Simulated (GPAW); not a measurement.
**NbCo: a list in the functional**

Aim: see how far moments and order energies of NbCo move with the functional, and what each set costs.

Method: several functionals; plane waves with GPAW's PAW setups, scalar-relativistic, in GPAW 26.7.0.

## 1. The starting structure

Symmetry: Pm-3m, No. 221, cubic system. Conventional cell: a = 3.082 Å, b = 3.082 Å, c = 3.082 Å, α = 90.00°, β = 90.00°, γ = 90.00°. Nearest to Nb lie 8 Co at 2.67 Å. Nearest to Co lie 8 Nb at 2.67 Å. Farther neighbours are not listed.

Structure file:

```cif
data_structure
_symmetry_space_group_name_H-M 'Pm-3m'
_symmetry_Int_Tables_number 221
_cell_length_a 3.0820
_cell_length_b 3.0820
_cell_length_c 3.0820
_cell_angle_alpha 90.000
_cell_angle_beta 90.000
_cell_angle_gamma 90.000
_cell_volume 29.28
loop_
_atom_site_label
_atom_site_type_symbol
_atom_site_symmetry_multiplicity
_atom_site_Wyckoff_symbol
_atom_site_fract_x
_atom_site_fract_y
_atom_site_fract_z
_atom_site_occupancy
Nb1 Nb 1 a 0.00000 0.00000 0.00000 1
Co1 Co 1 b 0.50000 0.50000 0.50000 1
```

The cell comes from a database of computed structures and need not be the stable phase.

## 2. Set 1 (LDA), start ferro +

Each set takes another functional on the same cell and mesh.

File order1.py:

```python
import json
import numpy as np
from ase import Atoms
from ase.parallel import paropen, parprint
from gpaw import GPAW

atoms = Atoms(['Nb', 'Co'],
    cell=[[3.08203, 0.0, 0.0],
         [0.0, 3.08203, 0.0],
         [0.0, 0.0, 3.08203]],
    scaled_positions=[[0.0, 0.0, 0.0],
         [0.5, 0.5, 0.5]],
    pbc=True,
    magmoms=[0.0, 2.0])
atoms.calc = GPAW(mode={'name': 'pw', 'ecut': 550},
    xc='LDA',
    kpts={'size': (10, 10, 10), 'gamma': True},
    occupations={'name': 'fermi-dirac', 'width': 0.05},
    convergence={'density': 1e-05, 'energy': 1e-05},
    maxiter=200,
    eigensolver='davidson',
    symmetry={'tolerance': 1e-4},
    txt='order1.txt')
e = atoms.get_potential_energy(force_consistent=True)
res = {'free_energy': e, 'energy_sigma0': atoms.get_potential_energy(), 'fermi_energy': atoms.calc.get_fermi_level()}
res['moments'] = atoms.get_magnetic_moments().tolist()
res['total'] = atoms.get_magnetic_moment()
parprint('site moments (muB):', np.round(res['moments'], 3))
parprint(f"total moment: {res['total']:.3f} muB")
parprint(f'free energy: {e:.6f} eV')
atoms.calc.write('order1.gpw')
with paropen('results.json', 'w') as f:
    json.dump(res, f)
```

On the command line:

```console
$ OMP_NUM_THREADS=1 python3 order1.py > order1.log
```

The program printed:

```text
site moments (muB): [0.114 0.854]
total moment: 1.024 muB
free energy: -20.809524 eV

--- order1.txt ---
Input parameters:
  mode=PW(ecut=550),
  convergence={'density': 1e-05, 'energy': 1e-05},
  eigensolver=Davidson(niter=2),
  kpts=MonkhorstPack(size=(10, 10, 10), gamma=True),
  maxiter=200,
  occupations=Occupations(name='fermi-dirac', width=0.05),
  symmetry=Symmetry(tolerance=0.0001),
  xc=XC(name='LDA')

Diagonalizing LCAO Hamiltonian
Converting LCAO to pw mode
   .-------.
  /|       |
 * |       |
 | |  Co   |
 | .-------.
 |/       /
 Nb------*

Atoms  # Å, Bohr magnetons
|   | symbol |        x |        y |        z |    initial magnetic moments |
|---|--------|----------|----------|----------|-----------------------------|
| 0 |     Nb | 0.000000 | 0.000000 | 0.000000 | ( 0.0000,  0.0000,  0.0000) |
| 1 |     Co | 1.541015 | 1.541015 | 1.541015 | ( 0.0000,  0.0000,  2.0000) |

Unit cell  # Å
| periodic |        x |        y |        z |  lengths |    angles |
|----------|----------|----------|----------|----------|-----------|
|      yes | 3.082030 | 0.000000 | 0.000000 | 3.082030 | 90.000000 |
|      yes | 0.000000 | 3.082030 | 0.000000 | 3.082030 | 90.000000 |
|      yes | 0.000000 | 0.000000 | 3.082030 | 3.082030 | 90.000000 |

Number of symmetries: 48

BZ-sampling:
  Number of BZ points: 1000
  Number of IBZ points: 56

  Monkhorst-Pack size: [10, 10, 10]
  Monkhorst-Pack shift: [0.05, 0.05, 0.05]

Plane wave coefficients: 877
Cutoff: 550.0 eV

Spin-components: 2 (collinear spins)
Bands:           19
Projectors:      12
Spin-degeneracy: 1
Datatype:        complex128

Parallelization:
  kpt:    1
  domain: 1
  band:   1

Density:
  Valence electrons: 22.0
  Components: 2
  Grid points: [18 18 18]
  Charge: 0.0  # |e|

Potential:
  Grid points: [18 18 18]

[... setups left out ...]
Reference energy: -141633.796763  # eV

eigensolver:
  Davidson
  Converge bands: occupied
  niter=2

density mixing:
  MSR1-Mixer
  Pratt-step length: 0.05
  Maximum mixing coefficient: 0.75
  Old densities: 10
  SVD Regularization: 0.005
  Good broyden scale: 1.0
  Trust region scale: 1.0
  Backstep threshold: 4.0
  History deletion threshold: 6.0
  Fourier metric: weight=20.0, sigma=0.015

occupation numbers:
  Fermi-Dirac:
    width: 0.0500  # eV

poisson solver:
  ecut: 4400.0  # eV

xc functional:
  name: None

convergence criteria:
- Maximum integral of absolute [dens]ity change: 1e-05 electrons / valence electron
- Maximum [total energy] change in last 3 cyles: 1e-05 eV / valence electron
- Maximum integral of absolute [eigenst]ate change: 4e-08 eV^2 / valence electron
maximum number of iterations: 200

SCF iterations
|iter     |      energy | eigst |  dens |  magmom |
|---------|-------------|-------|-------|---------|
|iter:   1|       0s |  -23.998520 | +0.32 |       |  +2.0042|
|iter:   2|       5s |  -22.048058 | -0.75 | -0.62 |  +1.9246|
|iter:   3|       9s |  -21.186137 | -1.26 | -0.80 |  +1.7930|
|iter:   4|      13s |  -21.061478 | -1.26 | -1.06 |  +1.7139|
|iter:   5|      18s |  -20.780796 | -1.61 | -1.01 |  +1.5525|
|iter:   6|      22s |  -20.780897 | -3.26 | -1.68 |  +1.5351|
|iter:   7|      27s |  -20.791469 | -3.17 | -1.65 |  +1.4298|
|iter:   8|      31s |  -20.792783 | -3.64 | -2.05 |  +1.3753|
|iter:   9|      35s |  -20.793400 | -3.87 | -2.31 |  +1.3401|
|iter:  10|      40s |  -20.793847 | -3.98 | -2.66 |  +1.2902|
|iter:  11|      44s |  -20.794424 | -3.93 | -2.77 |  +1.1971|
|iter:  12|      49s |  -20.794839 | -3.96 | -2.92 |  +1.0964|
|iter:  13|      53s |  -20.795061 | -4.23 | -3.07 |  +1.0108|
|iter:  14|      58s |  -20.795043 | -6.19 | -3.68 |  +1.0209|
|iter:  15|      62s |  -20.795047c| -7.00 | -4.34 |  +1.0195|
|iter:  16|      66s |  -20.795040c| -6.91 | -4.43 |  +1.0229|
|iter:  17|      71s |  -20.795038c| -7.84c| -4.92 |  +1.0234|
|iter:  18|      75s |  -20.795037c| -8.37c| -5.36c|  +1.0239|

Converged in 18 steps
Energy contributions relative to reference atoms: (reference = -141633.796763)

Energy contributions:
  Kinetic:           2.234042
  Coulomb:          -6.518518
  Zero:             -0.083841
  External:          0.000000
  Xc:              -16.412232
  Entropy:          -0.028974
  Spinorbit:         0.000000
  ----------------------------
  Free energy:     -20.809524
  Extrapolated:    -20.795037

dipole moment: (-11.315844, -11.315844, -11.315844)  # |e|*Ang

Total magnetic moment: (0.000000, 0.000000, 1.023860)

Local magnetic moments
|        x |        y |        z |
|----------|----------|----------|
| 0.000000 | 0.000000 | 0.113799 |  # Nb   0
| 0.000000 | 0.000000 | 0.853925 |  # Co   1

Fermi level: 11.064
Eigenvalues  # (at kpt = [0.000, 0.000, 0.000])
| band index |      eig [eV] | occ [0-1] |      eig [eV] | occ [0-1] |
|------------|---------------|-----------|---------------|-----------|
|          0 |       -44.016 |     1.000 |       -43.937 |     1.000 |
|        ... |               |           |               |           |
|          2 |       -19.921 |     1.000 |       -19.835 |     1.000 |
|          3 |       -19.921 |     1.000 |       -19.835 |     1.000 |
|          4 |         3.378 |     1.000 |         3.494 |     1.000 |
|          5 |         6.517 |     1.000 |         6.939 |     1.000 |
|          6 |         6.517 |     1.000 |         6.939 |     1.000 |
|          7 |         9.093 |     1.000 |         9.671 |     1.000 |
|          8 |         9.093 |     1.000 |         9.671 |     1.000 |
|          9 |         9.093 |     1.000 |         9.671 |     1.000 |
|         10 |        11.126 |     0.224 |        11.787 |     0.000 |
|         11 |        11.126 |     0.224 |        11.787 |     0.000 |
|         12 |        14.290 |     0.000 |        14.482 |     0.000 |
|         13 |        14.290 |     0.000 |        14.482 |     0.000 |
|         14 |        14.290 |     0.000 |        14.482 |     0.000 |
|         15 |        19.256 |     0.000 |        19.393 |     0.000 |
|         16 |        19.256 |     0.000 |        19.393 |     0.000 |
|         17 |        19.256 |     0.000 |        19.393 |     0.000 |
|         18 |        28.571 |     0.000 |        28.800 |     0.000 |

No gap
No difference between direct/indirect transitions
```

Run time: 89 s. Hardware: 1 MPI rank of Arm Neoverse N1, shared host; peak memory 0.18 GiB.

Numbers from this step:

```yaml
magnetization: 1.024 μB
final_state: ferromagnetic
largest_moment: 0.8539 μB
```

After 18 cycles the largest moment stands at 0.854 μB.

## 3. Set 1 (LDA), start antiferro q=(1/2,1/2,1/2) +-

The second start gives the energy difference between the two end states, the quantity that is followed from set to set. Its q is in fractions of the reciprocal vectors of the first run's cell.

File order2.py:

```python
import json
import numpy as np
from ase import Atoms
from ase.parallel import paropen, parprint
from gpaw import GPAW

atoms = Atoms(['Nb', 'Nb', 'Co', 'Co'],
    cell=[[6.16406, 0.0, 0.0],
         [3.08203, 3.08203, 0.0],
         [3.08203, 0.0, 3.08203]],
    scaled_positions=[[0.0, 0.0, 0.0],
         [0.5, 0.0, 0.0],
         [0.75, 0.5, 0.5],
         [0.25, 0.5, 0.5]],
    pbc=True,
    magmoms=[0.0, 0.0, 2.0, -2.0])
atoms.calc = GPAW(mode={'name': 'pw', 'ecut': 550},
    xc='LDA',
    kpts={'size': (5, 10, 10), 'gamma': True},
    occupations={'name': 'fermi-dirac', 'width': 0.05},
    convergence={'density': 1e-05, 'energy': 1e-05},
    maxiter=200,
    eigensolver='davidson',
    symmetry={'tolerance': 1e-4},
    txt='order2.txt')
e = atoms.get_potential_energy(force_consistent=True)
res = {'free_energy': e, 'energy_sigma0': atoms.get_potential_energy(), 'fermi_energy': atoms.calc.get_fermi_level()}
res['moments'] = atoms.get_magnetic_moments().tolist()
res['total'] = atoms.get_magnetic_moment()
parprint('site moments (muB):', np.round(res['moments'], 3))
parprint(f"total moment: {res['total']:.3f} muB")
parprint(f'free energy: {e:.6f} eV')
atoms.calc.write('order2.gpw')
with paropen('results.json', 'w') as f:
    json.dump(res, f)
```

On the command line:

```console
$ OMP_NUM_THREADS=1 python3 order2.py > order2.log
```

The program printed:

```text
UserWarning: Initial realspace grid (35,24,24) inconsistent with symmetries.
UserWarning: Using symmetrized grid: (35,35,35).

site moments (muB): [-0.    -0.     1.014 -1.014]
total moment: 0.000 muB
free energy: -41.664915 eV

--- order2.txt ---
Input parameters:
  mode=PW(ecut=550),
  convergence={'density': 1e-05, 'energy': 1e-05},
  eigensolver=Davidson(niter=2),
  kpts=MonkhorstPack(size=(5, 10, 10), gamma=True),
  maxiter=200,
  occupations=Occupations(name='fermi-dirac', width=0.05),
  symmetry=Symmetry(tolerance=0.0001),
  xc=XC(name='LDA')

Diagonalizing LCAO Hamiltonian
Converting LCAO to pw mode

                   Co      Co

       Nb      Nb

Atoms  # Å, Bohr magnetons
|   | symbol |        x |        y |        z |    initial magnetic moments |
|---|--------|----------|----------|----------|-----------------------------|
| 0 |     Nb | 0.000000 | 0.000000 | 0.000000 | ( 0.0000,  0.0000,  0.0000) |
| 1 |     Nb | 3.082030 | 0.000000 | 0.000000 | ( 0.0000,  0.0000,  0.0000) |
| 2 |     Co | 7.705075 | 1.541015 | 1.541015 | ( 0.0000,  0.0000,  2.0000) |
| 3 |     Co | 4.623045 | 1.541015 | 1.541015 | ( 0.0000,  0.0000, -2.0000) |

Number of symmetries: 8

BZ-sampling:
  Number of BZ points: 500
  Number of IBZ points: 63

  Monkhorst-Pack size: [5, 10, 10]
  Monkhorst-Pack shift: [0.0, 0.05, 0.05]

Plane wave coefficients: 1736
Cutoff: 550.0 eV

Spin-components: 2 (collinear spins)
Bands:           31
Projectors:      24
Spin-degeneracy: 1
Datatype:        complex128

Parallelization:
  kpt:    1
  domain: 1
  band:   1

Density:
  Valence electrons: 44.0
  Components: 2
  Grid points: [35 35 35]
[...]
|iter:  17|     769s |  -41.645294c| -7.27 | -4.84 |  +0.0000|
|iter:  18|     817s |  -41.645295c| -8.13c| -5.17c|  +0.0000|

Converged in 18 steps
Energy contributions relative to reference atoms: (reference = -283267.593525)

Energy contributions:
  Kinetic:           5.540876
  Coulomb:         -13.959929
  Zero:             -0.167525
  External:          0.000000
  Xc:              -33.039098
  Entropy:          -0.039239
  Spinorbit:         0.000000
  ----------------------------
  Free energy:     -41.664915
  Extrapolated:    -41.645295

dipole moment: (-67.891364, -22.630454, -22.630454)  # |e|*Ang

Total magnetic moment: (0.000000, 0.000000, 0.000013)

Local magnetic moments
|        x |        y |         z |
|----------|----------|-----------|
| 0.000000 | 0.000000 | -0.000001 |  # Nb   0
| 0.000000 | 0.000000 | -0.000001 |  # Nb   1
| 0.000000 | 0.000000 |  1.014016 |  # Co   2
| 0.000000 | 0.000000 | -1.014000 |  # Co   3

Fermi level: 11.056
Eigenvalues  # (at kpt = [0.000, 0.000, 0.000])
| band index |      eig [eV] | occ [0-1] |      eig [eV] | occ [0-1] |
|------------|---------------|-----------|---------------|-----------|
|          0 |       -43.957 |     1.000 |       -43.957 |     1.000 |
|        ... |               |           |               |           |
|         14 |         8.683 |     1.000 |         8.683 |     1.000 |
|         15 |         8.683 |     1.000 |         8.683 |     1.000 |
|         16 |         8.683 |     1.000 |         8.683 |     1.000 |
|         17 |         9.511 |     1.000 |         9.511 |     1.000 |
[...]
|         27 |        15.347 |     0.000 |        15.347 |     0.000 |
|         28 |        15.347 |     0.000 |        15.347 |     0.000 |
|         29 |        16.223 |     0.000 |        16.223 |     0.000 |
|         30 |        19.321 |     0.000 |        19.321 |     0.000 |

No gap
No difference between direct/indirect transitions
```

It took 15 min on 1 MPI rank; peak memory 0.41 GiB.

Spin moment in the augmentation sphere by atom:

```tsv
atom	spin moment in the augmentation sphere (μB)
Nb1	0.00
Nb2	0.00
Co3	1.01
Co4	-1.01
```

Numbers from this step:

```
magnetization : 0 μB
final state   : antiferromagnetic
```

This start lies -22.9 meV a seeded atom from the first; its largest moment is 1.01 μB.

## 4. Set 2 (revPBE), start ferro +

order1.py is the script of step 2 with these lines changed:

```diff
@@ -15,3 +15,3 @@
 atoms.calc = GPAW(mode={'name': 'pw', 'ecut': 550},
-    xc='LDA',
+    xc='revPBE',
     kpts={'size': (10, 10, 10), 'gamma': True},
```

On the command line:

```console
$ OMP_NUM_THREADS=1 python3 order1.py > order1.log
```

The program printed:

```text
site moments (muB): [0.235 1.443]
total moment: 1.756 muB
free energy: -17.929865 eV

--- order1.txt ---
Input parameters:
  mode=PW(ecut=550),
  convergence={'density': 1e-05, 'energy': 1e-05},
  eigensolver=Davidson(niter=2),
  kpts=MonkhorstPack(size=(10, 10, 10), gamma=True),
  maxiter=200,
  occupations=Occupations(name='fermi-dirac', width=0.05),
  symmetry=Symmetry(tolerance=0.0001),
  xc=XC(name='revPBE')

[...]
|          5 |         6.553 |     1.000 |         7.554 |     1.000 |
|          6 |         6.553 |     1.000 |         7.554 |     1.000 |
[...]
|         15 |        19.649 |     0.000 |        19.802 |     0.000 |
|         16 |        19.649 |     0.000 |        19.802 |     0.000 |
|         17 |        19.649 |     0.000 |        19.802 |     0.000 |
|         18 |        27.937 |     0.000 |        28.376 |     0.000 |

No gap
No difference between direct/indirect transitions


[key lines of the parts left out:]
Free energy:     -17.929865
Converged in 16 steps
dipole moment: (-11.282529, -11.282529, -11.282529)  # |e|*Ang
Fermi level: 11.502
```

Run time: 80 s. Hardware: 1 MPI rank; peak memory 0.18 GiB.

Numbers from this step:

- magnetization: 1.756 μB
- final state: ferromagnetic
- largest moment: 1.443 μB

The largest moment moves by +0.59 μB from set 1, at 0.91 times its CPU time.

## 5. Set 2 (revPBE), start antiferro q=(1/2,1/2,1/2) +-

order2.py is the script of step 3 with these lines changed:

```diff
@@ -17,3 +17,3 @@
 atoms.calc = GPAW(mode={'name': 'pw', 'ecut': 550},
-    xc='LDA',
+    xc='revPBE',
     kpts={'size': (5, 10, 10), 'gamma': True},
```

On the command line:

```console
$ OMP_NUM_THREADS=1 python3 order2.py > order2.log
```

The program printed:

```text
UserWarning: Initial realspace grid (35,24,24) inconsistent with symmetries.
UserWarning: Using symmetrized grid: (35,35,35).

site moments (muB): [ 0.    0.    1.32 -1.32]
total moment: -0.000 muB
free energy: -35.865241 eV

--- order2.txt ---
Input parameters:
  mode=PW(ecut=550),
  convergence={'density': 1e-05, 'energy': 1e-05},
  eigensolver=Davidson(niter=2),
  kpts=MonkhorstPack(size=(5, 10, 10), gamma=True),
[...]
|         16 |         8.930 |     1.000 |         8.930 |     1.000 |
|         17 |         9.831 |     1.000 |         9.831 |     1.000 |
[...]
|         27 |        15.781 |     0.000 |        15.781 |     0.000 |
|         28 |        15.781 |     0.000 |        15.781 |     0.000 |
|         29 |        16.735 |     0.000 |        16.735 |     0.000 |
|         30 |        19.785 |     0.000 |        19.786 |     0.000 |

No gap
No difference between direct/indirect transitions


[key lines of the parts left out:]
Free energy:     -35.865241
Converged in 17 steps
dipole moment: (-67.706448, -22.568815, -22.568815)  # |e|*Ang
Fermi level: 11.516
```

It took 14 min on 1 MPI rank; peak memory 0.41 GiB.

This step gave:

```
magnetization  : 0 μB
final state    : antiferromagnetic
largest moment : 1.320 μB
```

This start lies -2.8 meV a seeded atom from the first, a change of +20.2 meV since set 1; its largest moment is 1.32 μB.

## 6. Set 3 (PBE), start ferro +

order1.py is the script of step 4 with these lines changed:

```diff
@@ -15,3 +15,3 @@
 atoms.calc = GPAW(mode={'name': 'pw', 'ecut': 550},
-    xc='revPBE',
+    xc='PBE',
     kpts={'size': (10, 10, 10), 'gamma': True},
```

On the command line:

```console
$ OMP_NUM_THREADS=1 python3 order1.py > order1.log
```

The program printed:

```text
site moments (muB): [0.234 1.422]
total moment: 1.741 muB
free energy: -18.732202 eV

--- order1.txt ---
Input parameters:
  mode=PW(ecut=550),
  convergence={'density': 1e-05, 'energy': 1e-05},
  eigensolver=Davidson(niter=2),
  kpts=MonkhorstPack(size=(10, 10, 10), gamma=True),
  maxiter=200,
  occupations=Occupations(name='fermi-dirac', width=0.05),
  symmetry=Symmetry(tolerance=0.0001),
  xc=XC(name='PBE')

[...]
|          5 |         6.504 |     1.000 |         7.468 |     1.000 |
|          6 |         6.504 |     1.000 |         7.468 |     1.000 |
[...]
|         15 |        19.565 |     0.000 |        19.724 |     0.000 |
|         16 |        19.565 |     0.000 |        19.724 |     0.000 |
|         17 |        19.565 |     0.000 |        19.724 |     0.000 |
|         18 |        27.907 |     0.000 |        28.347 |     0.000 |

No gap
No difference between direct/indirect transitions


[key lines of the parts left out:]
Free energy:     -18.732202
Converged in 15 steps
dipole moment: (-11.285154, -11.285154, -11.285154)  # |e|*Ang
Fermi level: 11.438
```

Wall time 76 s (1 MPI rank); peak memory 0.18 GiB.

Numbers from this step:

```yaml
magnetization: 1.741 μB
final_state: ferromagnetic
largest_moment: 1.422 μB
```

The largest moment moves by -0.02 μB from set 2, at 0.95 times its CPU time.

## 7. Set 3 (PBE), start antiferro q=(1/2,1/2,1/2) +-

order2.py is the script of step 5 with these lines changed:

```diff
@@ -17,3 +17,3 @@
 atoms.calc = GPAW(mode={'name': 'pw', 'ecut': 550},
-    xc='revPBE',
+    xc='PBE',
     kpts={'size': (5, 10, 10), 'gamma': True},
```

On the command line:

```console
$ OMP_NUM_THREADS=1 python3 order2.py > order2.log
```

The program printed:

```text
UserWarning: Initial realspace grid (35,24,24) inconsistent with symmetries.
UserWarning: Using symmetrized grid: (35,35,35).

site moments (muB): [-0.   -0.    1.29 -1.29]
total moment: 0.000 muB
free energy: -37.478169 eV

--- order2.txt ---
Input parameters:
  mode=PW(ecut=550),
  convergence={'density': 1e-05, 'energy': 1e-05},
  eigensolver=Davidson(niter=2),
  kpts=MonkhorstPack(size=(5, 10, 10), gamma=True),
[...]
|         16 |         8.882 |     1.000 |         8.882 |     1.000 |
|         17 |         9.765 |     1.000 |         9.765 |     1.000 |
[...]
|         27 |        15.717 |     0.000 |        15.717 |     0.000 |
|         28 |        15.717 |     0.000 |        15.717 |     0.000 |
|         29 |        16.622 |     0.000 |        16.622 |     0.000 |
|         30 |        19.652 |     0.000 |        19.652 |     0.000 |

No gap
No difference between direct/indirect transitions


[key lines of the parts left out:]
Free energy:     -37.478169
Converged in 17 steps
dipole moment: (-67.722371, -22.574123, -22.574123)  # |e|*Ang
Fermi level: 11.440
```

The job ended after 14 min (1 MPI rank; peak memory 0.41 GiB).

Numbers from this step:

| Property | Result |
| --- | --- |
| magnetization | 0 μB |
| final state | antiferromagnetic |
| largest moment | 1.290 μB |

This start lies -6.9 meV a seeded atom from the first, a change of -4.1 meV since set 2; its largest moment is 1.29 μB.

[end of part 1 of 2]

[Logs and program files are shortened in this print: banners, set-up blocks, solver, clock and traceback lines can be left out without a mark of their own.]

[Logs are printed without paths, hosts, clocks, repeated set-up lines and the standing remarks that a program may print on its own settings, such as how far it seeks lower states.]

[Hosts, paths, dates, database ids (printed as entryN), source tags and the programs' standing remarks are cut or masked in the printed files.]

[Where a cell is said to come from a database of computed structures, the database is the Materials Project.]
